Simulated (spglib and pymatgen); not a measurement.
Space group Pm-3m (No. 221); a = b = c = 4.4552 Å, α = β = γ = 90.00°

```csv
atom,site,symmetry,x,y,z
Zr,3c,4/mm.m,0.0000,0.5000,0.5000
Cd,1a,m-3m,0.0000,0.0000,0.0000
```

Problem. Generate every atomic position in the conventional cell.

Solution. 4 atoms, in fractional coordinates:

| atom | x | y | z |
|---|---|---|---|
| Zr | 0.0000 | 0.5000 | 0.5000 |
| Zr | 0.5000 | 0.0000 | 0.5000 |
| Zr | 0.5000 | 0.5000 | 0.0000 |
| Cd | 0.0000 | 0.0000 | 0.0000 |

Coordinates from mp-1188029 of the Materials Project (computed, not measured). Analysis: spglib and pymatgen, 0.01 Å.
